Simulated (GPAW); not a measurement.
# Al2Te2 monolayer in an electric field

Wanted: the out-of-plane polarisability of Al2Te2 monolayer.

Program: GPAW 26.7.0. Level of theory: GPAW, PAW setups; layer in a repeated cell with vacuum, relaxation of atoms and in-plane cell, in the first sound run; inputs show where later runs differ. Results are calculated unless marked as measured.

This is a report of a sequence of runs, with most program output left out.

## Step 1: Set-up

The cell holds 4 atoms: 2 Te and 2 Al. Cell: a = 4.087 Å, b = 4.087 Å, c = 22.697 Å, α = 90.0°, β = 90.0°, γ = 120.0°. Vacuum lies along c.

Structure file:

```cif
data_structure
_symmetry_space_group_name_H-M 'P 1'
_symmetry_Int_Tables_number 1
_cell_length_a 4.0872
_cell_length_b 4.0872
_cell_length_c 22.6968
_cell_angle_alpha 90.000
_cell_angle_beta 90.000
_cell_angle_gamma 120.000
_cell_volume 328.36
loop_
_atom_site_label
_atom_site_type_symbol
_atom_site_fract_x
_atom_site_fract_y
_atom_site_fract_z
_atom_site_occupancy
Te1 Te 0.33333 0.66667 0.39653 1
Al2 Al 0.00000 0.00000 0.44669 1
Al3 Al 0.00000 0.00000 0.55331 1
Te4 Te 0.33333 0.66667 0.60347 1
```

## Step 2: Relaxing the atoms

Forces are removed first; all later runs use this geometry.

The input, run.py:

```python
import json
import numpy as np
from ase import Atoms
from ase.filters import FrechetCellFilter
from ase.optimize import BFGS
from gpaw import GPAW, PW

slab = Atoms(
    ['Te', 'Al', 'Al', 'Te'],
    positions=[
        [-0.00000, 2.35975, 9.00000],
        [0.00000, 0.00000, 10.13842],
        [0.00000, 0.00000, 12.55842],
        [-0.00000, 2.35975, 13.69684]],
    cell=[[4.0872, 0.0, 0.0], [-2.0436, 3.53962, 0.0], [0.0, 0.0, 22.6968]],
    pbc=[True, True, True])

slab.calc = GPAW(mode=PW(600), xc='PBE', kpts={'size': (9, 9, 1), 'gamma': True},
                 occupations={'name': 'fermi-dirac', 'width': 0.05}, nbands='200%',
                 convergence={'density': 1e-05}, maxiter=200,
                 symmetry={'tolerance': 1e-3}, txt='slab.txt')
result = {}
# The in-plane cell is free; stress needs a cell that repeats along all three vectors
path = []
opt = BFGS(FrechetCellFilter(slab, mask=[1, 1, 0, 0, 0, 1]), maxstep=0.2)
opt.attach(lambda: path.append((slab.get_potential_energy(), slab.positions.tolist(), slab.get_forces().tolist())))
result['relaxed'] = bool(opt.run(fmax=0.02, steps=45))
result['path'] = path
result['cell'] = slab.cell.tolist()
print('in-plane lattice', slab.cell.cellpar().round(4)[[0, 1, 5]])
energy = slab.get_potential_energy()
fermi = slab.calc.get_fermi_level()
v = slab.calc.get_electrostatic_potential().mean((0, 1)) - fermi
n = slab.calc.get_pseudo_density().mean((0, 1))
L = slab.cell[2, 2]
z = np.arange(len(v)) * L / len(v)
low, high = slab.positions[:, 2].min(), slab.positions[:, 2].max()
below, above = np.interp([low - 6.8, high + 6.8], z, v)
slopes = [np.interp(x, z, np.gradient(v, z)) for x in (low - 6.8, high + 6.8)]
eps = np.array([[slab.calc.get_eigenvalues(k, s) for k in range(len(slab.calc.get_ibz_k_points()))]
                for s in range(slab.calc.get_number_of_spins())]) - fermi
top, bottom = eps[eps < 0].max(), eps[eps > 0].min()
dipole = slab.get_dipole_moment()[2]
print(f'energy {energy:.4f} eV, Fermi level {fermi:.4f} eV, dipole {dipole:.5f} e A')
print(f'potential 6.8 A off the faces, from the Fermi level: lower {below:.4f} eV, upper {above:.4f} eV')
print(f'slope of the potential there: lower {slopes[0]:.5f}, upper {slopes[1]:.5f} eV/A')
print(f'nearest levels on the mesh: {top:.4f} and {bottom:.4f} eV')
print('magnetic moment', round(slab.get_magnetic_moment(), 3))
result.update(energy=energy, fermi=fermi, dipole=dipole, below=below, above=above, slopes=slopes, edges=[top, bottom],
              z=z.tolist(), v=v.tolist(), n=n.tolist(), positions=slab.positions.tolist(),
              forces=slab.get_forces(apply_constraint=False).tolist(), moments=slab.get_magnetic_moments().tolist())
json.dump(result, open('result.json', 'w'))
```

Launch:

```console
$ OMP_NUM_THREADS=1 OPENBLAS_NUM_THREADS=1 python run.py
```

Wall time 4.7 min (1 thread of Intel Xeon 6975P-C (Granite Rapids), shared host); peak memory 0.42 GiB.

This step gave:

```yaml
dipole_along_the_normal: -1.76e-4 e·Å
levels_nearest_the_fermi_level_on_the_mesh: -0.9487, 0.9215 eV from the Fermi level
```

Electrostatic potential energy of an electron (without an applied field's), less the Fermi level, planar mean against z:

z (Å), electrostatic potential energy of an electron (without an applied field's), less the Fermi level, planar mean (eV) and a bar from the least value:
```
      0.0        4.4 ##############################
      0.5        4.4 ##############################
      1.0        4.4 ##############################
      1.5        4.4 ##############################
      2.0        4.4 ##############################
      2.5        4.4 ##############################
      3.0        4.4 ##############################
      3.5        4.4 ##############################
      4.0        4.4 ##############################
      4.5        4.4 ##############################
      5.0        4.4 ##############################
      5.5        4.4 ##############################
      6.0        4.4 ##############################
      6.5        4.3 ##############################
      7.0        4.1 #############################
      7.5        3.0 ############################
      8.0       -1.0 #####################
      8.5      -11.4 #####
      9.0      -13.8 ##
      9.5       -7.0 ############
     10.0       -7.4 ###########
     10.5       -3.1 ##################
     11.0        1.4 #########################
     11.5        2.1 ##########################
     12.0       -0.9 ######################
     12.5       -6.5 #############
     13.0       -6.8 ############
     13.5      -10.5 #######
     14.0      -14.8 
     14.5       -4.4 ################
     15.0        2.0 ##########################
     15.5        3.8 #############################
     16.0        4.3 ##############################
     16.5        4.4 ##############################
     17.0        4.4 ##############################
     17.5        4.4 ##############################
     18.0        4.4 ##############################
     18.5        4.4 ##############################
     19.0        4.4 ##############################
     19.5        4.4 ##############################
     20.0        4.4 ##############################
     20.5        4.4 ##############################
     21.0        4.4 ##############################
     21.5        4.4 ##############################
     22.0        4.4 ##############################
     22.5        4.4 ##############################
```

The pseudo valence density, planar mean oscillates, so the rows of the table below give means over windows of 1.18 Å about each position, cut where the curve ends. Its maxima inside the range that stand out by 2 % of the span (Å: e/Å³): 8.2: 0.229, 9.4: 0.295, 13.3: 0.295, 14.5: 0.229. Its minima: 8.7: 0.101, 11.4: 0.0810, 14.0: 0.101.

Table of pseudo valence density, planar mean by z; means over each step:

z (Å), pseudo valence density, planar mean (e/Å³) and a bar:
```
     4.13      0.000 
     5.31      0.000 
     6.49      0.006 #
     7.67      0.105 ###############
     8.85      0.199 ############################
    10.03      0.157 ######################
    11.21      0.085 ############
    12.39      0.118 #################
    13.57      0.212 ##############################
    14.75      0.146 #####################
    15.93      0.012 ##
    17.11      0.000 
    18.29      0.000
```

The relaxation lowered the energy of the cell by 0.250 eV (energies extrapolated to zero smearing; the optimiser's log prints free energies). The largest force left on a free atom is 7.0e-4 eV/Å.

## Step 3: Plane waves, PBE

The work function is the vacuum plateau of the electrostatic potential less the Fermi level; a dipole layer lets the two faces have plateaus of their own.

This step: GPAW, PAW setups; slab in vacuum (GPAW 26.7.0).

The cell differs from the one that the last finished run ended in (c 22.697 → 23.138 Å).

Changes to run.py since step 2:

```diff
@@ -3,4 +3,2 @@
 from ase import Atoms
-from ase.filters import FrechetCellFilter
-from ase.optimize import BFGS
 from gpaw import GPAW, PW
@@ -10,22 +8,15 @@
     positions=[
-        [-0.00000, 2.35975, 9.00000],
-        [0.00000, 0.00000, 10.13842],
-        [0.00000, 0.00000, 12.55842],
-        [-0.00000, 2.35975, 13.69684]],
-    cell=[[4.0872, 0.0, 0.0], [-2.0436, 3.53962, 0.0], [0.0, 0.0, 22.6968]],
-    pbc=[True, True, True])
+        [0.00000, 2.37437, 9.00000],
+        [-0.00000, -0.00000, 10.28160],
+        [0.00000, -0.00000, 12.85654],
+        [-0.00000, 2.37437, 14.13814]],
+    cell=[[4.11253, 0.0, 0.0], [-2.05626, 3.56155, 0.0], [0.0, 0.0, 23.1381]],
+    pbc=[True, True, False])
 
-slab.calc = GPAW(mode=PW(600), xc='PBE', kpts={'size': (9, 9, 1), 'gamma': True},
+slab.calc = GPAW(mode=PW(400), xc='PBE', kpts={'size': (9, 9, 1), 'gamma': True},
                  occupations={'name': 'fermi-dirac', 'width': 0.05}, nbands='200%',
                  convergence={'density': 1e-05}, maxiter=200,
+                 poissonsolver={'dipolelayer': 'xy'},
                  symmetry={'tolerance': 1e-3}, txt='slab.txt')
 result = {}
-# The in-plane cell is free; stress needs a cell that repeats along all three vectors
-path = []
-opt = BFGS(FrechetCellFilter(slab, mask=[1, 1, 0, 0, 0, 1]), maxstep=0.2)
-opt.attach(lambda: path.append((slab.get_potential_energy(), slab.positions.tolist(), slab.get_forces().tolist())))
-result['relaxed'] = bool(opt.run(fmax=0.02, steps=45))
-result['path'] = path
-result['cell'] = slab.cell.tolist()
-print('in-plane lattice', slab.cell.cellpar().round(4)[[0, 1, 5]])
 energy = slab.get_potential_energy()
```

Elapsed: 12 s, on 1 thread; peak memory 0.23 GiB.

Numbers from this step:

- dipole along the normal: -1.89e-4 e·Å
- levels nearest the Fermi level on the mesh: -0.9482, 0.9216 eV from the Fermi level
- upper work function: 4.418 eV
- lower work function: 4.424 eV
- upper ionisation energy: 5.366 eV

The electrostatic potential energy of an electron (without an applied field's), less the Fermi level, planar mean by z:

```csv
z (Å),"electrostatic potential energy of an electron (without an applied field's), less the Fermi level, planar mean (eV)"
0.0,4.42
0.5,4.42
1.0,4.42
1.5,4.42
2.0,4.42
2.5,4.42
3.0,4.42
3.5,4.42
4.0,4.42
4.5,4.42
5.0,4.42
5.5,4.42
6.0,4.41
6.5,4.38
7.0,4.23
7.5,3.65
8.0,1.35
8.5,-6.16
9.0,-15.4
9.5,-9.19
10.0,-7.01
10.5,-5.74
11.0,-0.157
11.5,2.22
12.0,0.900
12.5,-4.12
13.0,-7.35
13.5,-7.55
14.0,-14.8
14.5,-9.43
15.0,0.0290
15.5,3.27
16.0,4.13
16.5,4.35
17.0,4.40
17.5,4.41
18.0,4.42
18.5,4.42
19.0,4.42
19.5,4.42
20.0,4.42
20.5,4.42
21.0,4.42
21.5,4.42
22.0,4.42
22.5,4.42
23.0,4.42
```

Table of pseudo valence density, planar mean by z:

```csv
z (Å),"pseudo valence density, planar mean (e/Å³)"
0.00,0
0.64,0
1.29,0
1.93,0
2.57,0
3.00,0
3.64,1.1e-6
4.28,4.6e-6
4.93,2.7e-5
5.57,1.6e-4
6.21,9.3e-4
6.86,0.00553
7.50,0.0325
8.14,0.153
8.57,0.225
9.21,0.183
9.86,0.245
10.50,0.0995
11.14,0.0866
11.78,0.0823
12.43,0.0990
13.07,0.174
13.71,0.283
14.35,0.152
14.78,0.213
15.43,0.0569
16.07,0.0100
16.71,0.00167
17.35,2.8e-4
18.00,4.8e-5
18.64,8.5e-6
19.28,1.3e-6
19.92,5.1e-7
20.35,3.2e-7
21.00,0
21.64,0
22.28,0
22.92,0
```

The layer is gapped, so the Fermi level lies somewhere inside the gap, set by smearing and numerics, and these work functions are no property of the material; the band edges below the vacuum level are. The potential is flat to 5.8e-5 eV/Å where it is read, so the vacuum is wide enough.

## Step 4: In a field

A uniform field along the normal polarises the slab; the atoms stay fixed, so this is the electronic response alone.

Changes to run.py since step 3:

```diff
@@ -4,2 +4,3 @@
 from gpaw import GPAW, PW
+from gpaw.external import ConstantElectricField
 
@@ -19,2 +20,3 @@
                  poissonsolver={'dipolelayer': 'xy'},
+                 external=ConstantElectricField(-0.2, [0, 0, 1]),
                  symmetry={'tolerance': 1e-3}, txt='slab.txt')
```

The job ended after 39 s (1 thread; peak memory 0.33 GiB).

Numbers from this step:

```yaml
dipole_along_the_normal: -0.1195 e·Å
levels_nearest_the_fermi_level_on_the_mesh: -0.9469, 0.9203 eV from the Fermi level
potential_below_the_slab_the_applied_field_s_own_ramp_left_out: 3.688 eV from the Fermi level
potential_above_the_slab_the_applied_field_s_own_ramp_left_out: 5.164 eV from the Fermi level
```

The electrostatic potential energy of an electron (without an applied field's), less the Fermi level, planar mean by z:

z (Å), electrostatic potential energy of an electron (without an applied field's), less the Fermi level, planar mean (eV) and a bar from the least value:
```
      0.0        4.4 #############################
      0.5        3.7 ############################
      1.0        3.7 ############################
      1.5        3.7 ############################
      2.0        3.7 ############################
      2.5        3.7 ############################
      3.0        3.7 ############################
      3.5        3.7 ############################
      4.0        3.7 ############################
      4.5        3.7 ############################
      5.0        3.7 ############################
      5.5        3.7 ############################
      6.0        3.7 ############################
      6.5        3.6 ############################
      7.0        3.5 ############################
      7.5        3.0 ###########################
      8.0        0.7 ########################
      8.5       -6.7 #############
      9.0      -15.8 
      9.5       -9.6 #########
     10.0       -7.3 ############
     10.5       -5.9 ##############
     11.0       -0.3 ######################
     11.5        2.2 ##########################
     12.0        1.0 ########################
     12.5       -4.0 #################
     13.0       -7.1 ############
     13.5       -7.2 ############
     14.0      -14.3 ##
     14.5       -8.9 ##########
     15.0        0.7 ########################
     15.5        4.0 ############################
     16.0        4.9 ##############################
     16.5        5.1 ##############################
     17.0        5.1 ##############################
     17.5        5.2 ##############################
     18.0        5.2 ##############################
     18.5        5.2 ##############################
     19.0        5.2 ##############################
     19.5        5.2 ##############################
     20.0        5.2 ##############################
     20.5        5.2 ##############################
     21.0        5.2 ##############################
     21.5        5.2 ##############################
     22.0        5.2 ##############################
     22.5        5.2 ##############################
     23.0        4.7 #############################
```

The dipole is now -0.120 e Å, against -1.9e-4 in the run without a field.

## Step 5: In a field

Changes to run.py since step 4:

```diff
@@ -20,3 +20,3 @@
                  poissonsolver={'dipolelayer': 'xy'},
-                 external=ConstantElectricField(-0.2, [0, 0, 1]),
+                 external=ConstantElectricField(-0.1, [0, 0, 1]),
                  symmetry={'tolerance': 1e-3}, txt='slab.txt')
```

It took 39 s on 1 thread; peak memory 0.33 GiB.

This step gave:

```
dipole along the normal                                         : -0.05975 e·Å
levels nearest the Fermi level on the mesh                      : -0.9475, 0.9217 eV from the Fermi level
potential below the slab, the applied field's own ramp left out : 4.053 eV from the Fermi level
potential above the slab, the applied field's own ramp left out : 4.792 eV from the Fermi level
```

Table of electrostatic potential energy of an electron (without an applied field's), less the Fermi level, planar mean by z:

```csv
z (Å),"electrostatic potential energy of an electron (without an applied field's), less the Fermi level, planar mean (eV)"
0,4.42
1,4.05
2,4.05
3,4.05
4,4.05
5,4.05
6,4.04
7,3.87
8,1.03
9,-15.6
10,-7.15
11,-0.206
12,0.938
13,-7.23
14,-14.5
15,0.344
16,4.49
17,4.77
18,4.79
19,4.79
20,4.79
21,4.79
22,4.79
23,4.57
```

The dipole is now -0.0598 e Å, against -1.9e-4 in the run without a field.

## Step 6: Field on

Changes to run.py since step 5:

```diff
@@ -20,3 +20,3 @@
                  poissonsolver={'dipolelayer': 'xy'},
-                 external=ConstantElectricField(-0.1, [0, 0, 1]),
+                 external=ConstantElectricField(-0.05, [0, 0, 1]),
                  symmetry={'tolerance': 1e-3}, txt='slab.txt')
```

It took 34 s on 1 thread; peak memory 0.33 GiB.

Table of electrostatic potential energy of an electron (without an applied field's), less the Fermi level, planar mean by z:

z (Å), electrostatic potential energy of an electron (without an applied field's), less the Fermi level, planar mean (eV) and a bar from the least value:
```
        0        4.4 ##############################
        1        4.2 #############################
        2        4.2 #############################
        3        4.2 #############################
        4        4.2 #############################
        5        4.2 #############################
        6        4.2 #############################
        7        4.0 #############################
        8        1.2 #########################
        9      -15.5 
       10       -7.1 #############
       11       -0.2 #######################
       12        0.9 ########################
       13       -7.3 ############
       14      -14.6 #
       15        0.2 #######################
       16        4.3 ##############################
       17        4.6 ##############################
       18        4.6 ##############################
       19        4.6 ##############################
       20        4.6 ##############################
       21        4.6 ##############################
       22        4.6 ##############################
       23        4.5 ##############################
```

## Step 7: Field on

Changes to run.py since step 6:

```diff
@@ -20,3 +20,3 @@
                  poissonsolver={'dipolelayer': 'xy'},
-                 external=ConstantElectricField(-0.05, [0, 0, 1]),
+                 external=ConstantElectricField(0.05, [0, 0, 1]),
                  symmetry={'tolerance': 1e-3}, txt='slab.txt')
```

The job ended after 34 s (1 thread; peak memory 0.33 GiB).

Electrostatic potential energy of an electron (without an applied field's), less the Fermi level, planar mean against z:

```csv
z (Å),"electrostatic potential energy of an electron (without an applied field's), less the Fermi level, planar mean (eV)"
0.0,4.42
0.5,4.61
1.0,4.61
1.5,4.61
2.0,4.61
2.5,4.61
3.0,4.61
3.5,4.61
4.0,4.61
4.5,4.61
5.0,4.60
5.5,4.60
6.0,4.59
6.5,4.56
7.0,4.41
7.5,3.82
8.0,1.51
8.5,-6.03
9.0,-15.3
9.5,-9.10
10.0,-6.94
10.5,-5.69
11.0,-0.132
11.5,2.22
12.0,0.881
12.5,-4.16
13.0,-7.42
13.5,-7.63
14.0,-14.9
14.5,-9.56
15.0,-0.124
15.5,3.10
16.0,3.96
16.5,4.17
17.0,4.22
17.5,4.23
18.0,4.24
18.5,4.24
19.0,4.24
19.5,4.24
20.0,4.24
20.5,4.24
21.0,4.24
21.5,4.24
22.0,4.24
22.5,4.24
23.0,4.35
```

(Continued in part 2 of 2.)

[Logs are printed without paths, hosts, clocks, repeated set-up lines and the standing remarks that a program may print on its own settings, such as how far it seeks lower states.]

[Hosts, paths, dates, database ids (printed as entryN), source tags and the programs' standing remarks are cut or masked in the printed files.]
